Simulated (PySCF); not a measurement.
Bonds broken one at a time in the series silaethenyl-X. Gas-phase values, no solvent. One relaxed conformer stands for each flexible species; it need not be the lowest. Strings in code marks are SMILES.

Calculation: PySCF 2.14.0 with ωB97X-D3(BJ)/def2-TZVP // PBE0-D3(BJ)/def2-TZVP. 

A: whole molecule (`[SiH](=C)Br`)
B: radical fragment (`[SiH3]`)
C: radical fragment (`[BH2]`)
D: radical fragment (`[CH3]`)
E: whole molecule (`C=[SiH]C`)

Problem. A design calls for the highest dipole moment in this set. Which member fits?

Solution. E (1.83 D); next is A (0.88 D).
